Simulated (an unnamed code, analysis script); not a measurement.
# Fixed-spin-moment curve of BaMn2Sb2, part 2 of 2

Aim: the energy of BaMn2Sb2 as its total moment is fixed at a series of values, and its answer to a field.

unnamed code; PBE, PAW set soft_2.

So far. Step 3 (The same state on a denser mesh): The run ends ferromagnetic, with a net moment of 7.61 μB a cell, against 7.58 μB on the first mesh. Step 4 (The non-magnetic reference): The free collinear run lies 1910 meV below it.

In doubt: warnings of the run leave room for a lower electronic state (step 10), so energies may not be the lowest and differences between runs may mislead.

### Step 6. Total moment fixed at 1.098 μB

Level of this step: unnamed-code DFT, collinear, total moment fixed by two Fermi levels; PBE, PAW default (unnamed code).

Two Fermi levels, one a spin, hold the total moment exactly, which reaches states that a free run would leave.

input.yaml reads:

```yaml
crystal:
  lattice:
    - [-2.265153, 2.265153, 6.471912]
    - [2.265153, -2.265153, 6.471912]
    - [2.265153, 2.265153, -6.471912]
  atoms:
    - { symbol: Ba, position: [0.0, 0.0, 0.0] }
    - { symbol: Mn, position: [0.75, 0.25, 0.5], spin: 0.549 }
    - { symbol: Mn, position: [0.25, 0.75, 0.5], spin: 0.549 }
    - { symbol: Sb, position: [0.636233, 0.636233, 0.0] }
    - { symbol: Sb, position: [0.363767, 0.363767, 0.0] }
magnetization:
  spin_polarized: true
  initial_magnetization: 1.098
  spin_locking: { lock_magnetization: hard }
kpoints:
  mp_grid: { grid: [12, 12, 12] }
hamiltonian:
  xc: pbe
scf:
  occupations: { method: fermi_dirac, width: 0.05 }
  max_iter: 120
  convergence: { dr2_threshold: 1.0e-08 }
basis:
  ecutwfc: 420.0
```

Command:

```console
dft run input.yaml --threads 1 --pin off --max-ram 2560MiB --backend cpu --events-out ev --progress --plain --runs-dir out
```

Numbers of over 12 decimals in the logs are rounded to 6 here.

The program printed:

```text
[...]
Crystal: 5 atoms, lattice volume = 132.827 Å³
Basis set: ecut = 420 eV, 2573 PW (Γ), FFT grids on a1+a3, a2+a3, a3
Bands: 43, of which v1, the nominal top of the filled ones, is band 35 counted from 1 (34 counted from 0)
Symmetry: 16 space group operations
[...]
k-points: 163 of 1728
[...]
Starting moments: Σ|m| = 1.098 μB on 2 of 5 sites
[...]
SCF iter   1: F=—  HF=-26714.607189 eV  |F-HF|=—  |Δ(HF+E_count)|=         —  Δρ=2.74e-2 (↑2.74e-2 ↓1.75e-2)  dr2=4.15e0  dr2_m=1.79e-1  M=1.098 μB ∫|m|=1.810 μB  β_m=0.30  ethr=3.10e-3  ⟨swp⟩=8.9  Hψ=61281  notcnv=0  defer=4
[...]
SCF iter  14: F=-26716.051002 eV  HF=-26716.051002 eV  |F-HF|=9.64e-10  |Δ(HF+E_count)|=   1.30e-9  Δρ=5.07e-7 (↑5.07e-7 ↓4.67e-7)  dr2=1.24e-9  dr2_m=4.14e-11  M=1.098 μB ∫|m|=2.053 μB  ethr=3.36e-12  ⟨swp⟩=2.2  Hψ=43049  notcnv=0
SCF 1 converged in 14 iterations: F = -26716.051002 eV  dr2 = 1.24e-9
[...]
Symmetry: 8 space group operations
k-points: 163 of 1728 (time reversal used)
[...]
SCF iter   4: F=-26716.051002 eV  HF=-26716.051002 eV  |F-HF|=1.61e-9  |Δ(HF+E_count)|=   2.64e-9  Δρ=2.85e-7 (↑2.54e-7 ↓2.85e-7)  dr2=1.78e-9  dr2_m=1.02e-11  M=1.098 μB ∫|m|=2.053 μB  ethr=1.76e-12  ⟨swp⟩=2.0  Hψ=43568  notcnv=0
SCF 2 converged in 4 iterations: F = -26716.051002 eV  dr2 = 1.78e-9
[...]
WARN: the run takes no state from an SCF along what the orbitals of the run's state read of its open shells (or to have them read: on a GPU, or by another smearing), with 8 of the crystal's symmetry operations given up: the memory left no room for the minimisation of its SCF, so that no field was tried
SCF converged after 14 iterations
Stability checked in part: among states of this total moment the steps that led to this state did not find it unstable. No probe was made; neither looks for a lower state of another moment (fixed_total_moment; see scf.lower_state_search)
Magnetization: 1.0980 μB (35.5490 up, 34.4510 down)
Absolute magnetization: 2.2749 μB (∫|ρ↑−ρ↓|, with the PAW one-centre terms)
[...]
Per-site moments (μB) at R_I (Å): [(-0.031072, 1.508382), (0.633285, 1.114469), (0.633285, 1.114469), (-0.018717, 1.114469), (-0.018717, 1.114469)]
Free energy (F): -26716.051002 eV
[...]
Internal energy: -26716.019455 eV  (E = F + TS)
E sigma→0 (E₀):  -26716.035229 eV
Entropy (-TS):   -0.031548 eV (-6.310 meV/atom)
Fermi energy:    10.404799 (↑ 10.301583, ↓ 10.508015) eV
[...]
```

It took 5.8 min on 1 thread of Arm Neoverse V1, shared host; peak memory 1.6 GiB.

The energy is -247 meV from the state without spin, and the largest site carries 0.633 μB.

### Step 7. Total moment fixed at 2.197 μB

input.yaml, the sections that differ from step 6:

```yaml
crystal:
  lattice:
    - [-2.265153, 2.265153, 6.471912]
    - [2.265153, -2.265153, 6.471912]
    - [2.265153, 2.265153, -6.471912]
  atoms:
    - { symbol: Ba, position: [0.0, 0.0, 0.0] }
    - { symbol: Mn, position: [0.75, 0.25, 0.5], spin: 1.0985 }
    - { symbol: Mn, position: [0.25, 0.75, 0.5], spin: 1.0985 }
    - { symbol: Sb, position: [0.636233, 0.636233, 0.0] }
    - { symbol: Sb, position: [0.363767, 0.363767, 0.0] }
magnetization:
  spin_polarized: true
  initial_magnetization: 2.197
  spin_locking: { lock_magnetization: hard }
# kpoints, hamiltonian, scf, basis: as in step 6
```

The program printed:

```text
[...]
Crystal: 5 atoms, lattice volume = 132.827 Å³
Basis set: ecut = 420 eV, 2573 PW (Γ), FFT grids on a1+a3, a2+a3, a3
Bands: 44, of which v1, the nominal top of the filled ones, is band 35 counted from 1 (34 counted from 0)
Symmetry: 16 space group operations
[...]
k-points: 163 of 1728
[...]
Starting moments: Σ|m| = 2.197 μB on 2 of 5 sites
[...]
Per-site moments (μB) at R_I (Å): [(-0.086522, 1.508382), (1.423521, 1.114469), (1.423521, 1.114469), (-0.108854, 1.114469), (-0.108854, 1.114469)]
Free energy (F): -26716.357261 eV
[...]
Internal energy: -26716.309555 eV  (E = F + TS)
E sigma→0 (E₀):  -26716.333408 eV
Entropy (-TS):   -0.047706 eV (-9.541 meV/atom)
Fermi energy:    10.460199 (↑ 10.073827, ↓ 10.846572) eV
[...]
[key lines of the parts left out:]
SCF converged after 14 iterations
Magnetization: 2.1970 μB (36.0985 up, 33.9015 down)
```

Run time: 5.8 min. Hardware: 1 thread; peak memory 1.6 GiB.

The energy is -553 meV from the state without spin, and the largest site carries 1.42 μB, while atom no. 4 (Sb) stands against the total with -0.11 μB.

### Step 8. Total moment fixed at 5.492 μB

input.yaml, the sections that differ from step 7:

```yaml
crystal:
  lattice:
    - [-2.265153, 2.265153, 6.471912]
    - [2.265153, -2.265153, 6.471912]
    - [2.265153, 2.265153, -6.471912]
  atoms:
    - { symbol: Ba, position: [0.0, 0.0, 0.0] }
    - { symbol: Mn, position: [0.75, 0.25, 0.5], spin: 2.746 }
    - { symbol: Mn, position: [0.25, 0.75, 0.5], spin: 2.746 }
    - { symbol: Sb, position: [0.636233, 0.636233, 0.0] }
    - { symbol: Sb, position: [0.363767, 0.363767, 0.0] }
magnetization:
  spin_polarized: true
  initial_magnetization: 5.492
  spin_locking: { lock_magnetization: hard }
# kpoints, hamiltonian, scf, basis: as in step 7
```

The program printed:

```text
[...]
Crystal: 5 atoms, lattice volume = 132.827 Å³
Basis set: ecut = 420 eV, 2573 PW (Γ), FFT grids on a1+a3, a2+a3, a3
Bands: 46, of which v1, the nominal top of the filled ones, is band 35 counted from 1 (34 counted from 0)
Symmetry: 16 space group operations
[...]
k-points: 163 of 1728
[...]
Starting moments: Σ|m| = 5.492 μB on 2 of 5 sites
[...]
Per-site moments (μB) at R_I (Å): [(-0.069018, 1.508382), (2.969249, 1.114469), (2.969249, 1.114469), (-0.119014, 1.114469), (-0.119014, 1.114469)]
Free energy (F): -26717.348946 eV
[...]
Internal energy: -26717.301192 eV  (E = F + TS)
E sigma→0 (E₀):  -26717.325069 eV
Entropy (-TS):   -0.047754 eV (-9.551 meV/atom)
Fermi energy:    10.613108 (↑ 10.337727, ↓ 10.888490) eV
[...]
[key lines of the parts left out:]
SCF converged after 14 iterations
Magnetization: 5.4920 μB (37.7460 up, 32.2540 down)
```

It took 3 min on 1 thread; peak memory 1.4 GiB.

The energy is -1545 meV from the state without spin, and the largest site carries 2.97 μB, while atom no. 4 (Sb) stands against the total with -0.12 μB.

### Step 9. Total moment fixed at 9.886 μB

input.yaml, the sections that differ from step 8:

```yaml
crystal:
  lattice:
    - [-2.265153, 2.265153, 6.471912]
    - [2.265153, -2.265153, 6.471912]
    - [2.265153, 2.265153, -6.471912]
  atoms:
    - { symbol: Ba, position: [0.0, 0.0, 0.0] }
    - { symbol: Mn, position: [0.75, 0.25, 0.5], spin: 4.943 }
    - { symbol: Mn, position: [0.25, 0.75, 0.5], spin: 4.943 }
    - { symbol: Sb, position: [0.636233, 0.636233, 0.0] }
    - { symbol: Sb, position: [0.363767, 0.363767, 0.0] }
magnetization:
  spin_polarized: true
  initial_magnetization: 9.886
  spin_locking: { lock_magnetization: hard }
# kpoints, hamiltonian, scf, basis: as in step 8
```

The program printed:

```text
[...]
Crystal: 5 atoms, lattice volume = 132.827 Å³
Basis set: ecut = 420 eV, 2573 PW (Γ), FFT grids on a1+a3, a2+a3, a3
Bands: 48, of which v1, the nominal top of the filled ones, is band 35 counted from 1 (34 counted from 0)
Symmetry: 16 space group operations
[...]
k-points: 163 of 1728
[...]
Starting moments: Σ|m| = 9.886 μB on 2 of 5 sites
[...]
Per-site moments (μB) at R_I (Å): [(0.163837, 1.508382), (4.108920, 1.114469), (4.108920, 1.114469), (0.082742, 1.114469), (0.082742, 1.114469)]
Free energy (F): -26716.993425 eV
[...]
Internal energy: -26716.981979 eV  (E = F + TS)
E sigma→0 (E₀):  -26716.987702 eV
Entropy (-TS):   -0.011446 eV (-2.289 meV/atom)
Fermi energy:    10.989379 (↑ 11.760034, ↓ 10.218724) eV
[...]
[key lines of the parts left out:]
SCF converged after 13 iterations
Magnetization: 9.8860 μB (39.9430 up, 30.0570 down)
```

The job ended after 3.4 min (1 thread; peak memory 1.5 GiB).

The energy is -1190 meV from the state without spin, and the largest site carries 4.11 μB.

5 more runs differ from these in the same keys alone and are tabled below.

### Step 10. No field, tight threshold

A field gives a second route to the same curve. A thousand tesla shift each spin by 58 meV, and the threshold is tightened so that small induced moments are resolved.

input.yaml reads:

```yaml
crystal:
  lattice:
    - [-2.265153, 2.265153, 6.471912]
    - [2.265153, -2.265153, 6.471912]
    - [2.265153, 2.265153, -6.471912]
  atoms:
    - { symbol: Ba, position: [0.0, 0.0, 0.0] }
    - { symbol: Mn, position: [0.75, 0.25, 0.5], spin: 3.59 }
    - { symbol: Mn, position: [0.25, 0.75, 0.5], spin: 3.59 }
    - { symbol: Sb, position: [0.636233, 0.636233, 0.0] }
    - { symbol: Sb, position: [0.363767, 0.363767, 0.0] }
magnetization:
  spin_polarized: true
kpoints:
  mp_grid: { grid: [12, 12, 12] }
hamiltonian:
  xc: pbe
scf:
  occupations: { method: fermi_dirac, width: 0.05 }
  max_iter: 120
  convergence: { dr2_threshold: 1.0e-10 }
basis:
  ecutwfc: 420.0
```

The program printed:

```text
[...]
Crystal: 5 atoms, lattice volume = 132.827 Å³
Basis set: ecut = 420 eV, 2573 PW (Γ), FFT grids on a1+a3, a2+a3, a3
Bands: 47, of which v1, the nominal top of the filled ones, is band 35 counted from 1 (34 counted from 0)
Symmetry: 16 space group operations
[...]
k-points: 163 of 1728
[...]
Starting moments: Σ|m| = 7.18 μB on 2 of 5 sites
[...]
Absolute magnetization: 8.0688 μB (∫|ρ↑−ρ↓|, with the PAW one-centre terms)
[...]
Per-site moments (μB) at R_I (Å): [(0.046980, 1.508382), (3.588965, 1.114469), (3.588965, 1.114469), (-0.056324, 1.114469), (-0.056324, 1.114469)]
Free energy (F): -26717.714080 eV
[...]
Internal energy: -26717.678129 eV  (E = F + TS)
E sigma→0 (E₀):  -26717.696104 eV
Entropy (-TS):   -0.035952 eV (-7.190 meV/atom)
Fermi energy:    10.727635 eV
[...]
[key lines of the parts left out:]
SCF converged after 17 iterations
Magnetization: 7.6045 μB (38.8023 up, 31.1977 down)
```

Run time: 3.4 min. Hardware: 1 thread; peak memory 1.4 GiB.

The net moment is 7.61 μB a cell.

### Step 11. Field of 1500 T

Changes to input.yaml since step 10:

```diff
@@ -13,2 +13,3 @@
   spin_polarized: true
+  magnetic_field: 1500.0
 kpoints:
```

The program printed:

```text
[...]
Crystal: 5 atoms, lattice volume = 132.827 Å³
Basis set: ecut = 420 eV, 2573 PW (Γ), FFT grids on a1+a3, a2+a3, a3
Bands: 47, of which v1, the nominal top of the filled ones, is band 35 counted from 1 (34 counted from 0)
Symmetry: 16 space group operations
[...]
k-points: 163 of 1728
[...]
Starting moments: Σ|m| = 7.18 μB on 2 of 5 sites
[...]
Absolute magnetization: 8.3384 μB (∫|ρ↑−ρ↓|, with the PAW one-centre terms)
[...]
Per-site moments (μB) at R_I (Å): [(0.071547, 1.508382), (3.679826, 1.114469), (3.679826, 1.114469), (-0.038139, 1.114469), (-0.038139, 1.114469)]
Free energy (F): -26718.391031 eV
[...]
Internal energy: -26718.355261 eV  (E = F + TS)
E sigma→0 (E₀):  -26718.373146 eV
Entropy (-TS):   -0.035769 eV (-7.154 meV/atom)
Fermi energy:    10.759716 eV
[...]
[key lines of the parts left out:]
SCF converged after 16 iterations
Magnetization: 7.9926 μB (38.9963 up, 31.0037 down)
```

Elapsed: 3 min, on 1 thread; peak memory 1.4 GiB.

The net moment is 7.99 μB a cell.

2 more runs differ from these in the same keys alone and are tabled below.

### Step 12. The curves

Energy less the state without spin against total moment:

```csv
total moment (μB/cell),energy less the state without spin (meV/cell)
0.00,0
1.10,-247
2.20,-553
3.29,-930
4.39,-1225
5.49,-1545
6.59,-1804
7.69,-1909
8.79,-1749
9.89,-1190
```

The field that holds a moment is half the difference of the two Fermi levels over μB.

Table of field that holds the moment by total moment:

```csv
total moment (μB/cell),field that holds the moment (T)
1.10,-1783
2.20,-6675
3.29,-4929
4.39,-4944
5.49,-4757
6.59,-3251
7.69,332
8.79,4996
9.89,13314
```

Site moments:

```csv
total (μB),Ba no. 1 (μB),Mn no. 2 (μB),Mn no. 3 (μB),Sb no. 4 (μB),Sb no. 5 (μB)
1.098,-0.0311,0.6333,0.6333,-0.0187,-0.0187
2.197,-0.0865,1.423,1.423,-0.1089,-0.1089
3.295,-0.0749,1.93,1.93,-0.1135,-0.1135
4.394,-0.0863,2.497,2.497,-0.1227,-0.1227
5.492,-0.069,2.969,2.969,-0.119,-0.119
6.591,-0.0142,3.324,3.324,-0.0947,-0.0947
7.689,0.0525,3.609,3.609,-0.0525,-0.0525
8.788,0.1143,3.864,3.864,0.0058,0.0058
9.886,0.1638,4.109,4.109,0.0827,0.0827
```

Total moment against field:

```csv
field (T),total moment (μB/cell)
0,7.60
300,7.68
600,7.76
1500,7.99
```

The curve does not join the state without spin smoothly (the slope dE/dM at the first moment does not lead to it, since local moments or a jump lie between), so that state is only the zero of energy, and no Stoner or Landau analysis is made.

### Step 13. Outcome

```json
{
  "state of the free run": "ferromagnetic",
  "net moment of the free run": "7.61 μB",
  "energy of the free run from the state without spin": "-1910 meV a cell",
  "lowest of the fixed moments tried": "M = 7.689 μB, -1909 meV",
  "dM/dB between 0 and 300 T": "0.254 μB a cell per 1000 T"
}
```

At this level the system is magnetic: the free run keeps 3.59 μB on the largest site. No other order was typed. Among the fixed moments, E(M) falls 1909 meV below the state without spin and is lowest near 7.689 μB on this grid. The field acts on spins alone. The 13 fixed-moment and field runs took 49 min of wall time, added up. Energies are free energies at a smearing of 0.05 eV, and with partly filled levels differences shift, at times strongly, as the smearing goes to zero.

[Logs and program files are shortened in this print: banners, set-up blocks, solver, clock and traceback lines can be left out without a mark of their own.]

[Logs are printed without paths, hosts, clocks, repeated set-up lines and the standing remarks that a program may print on its own settings, such as how far it seeks lower states.]

[Hosts, paths, dates, database ids (printed as entryN), source tags and the programs' standing remarks are cut or masked in the printed files.]
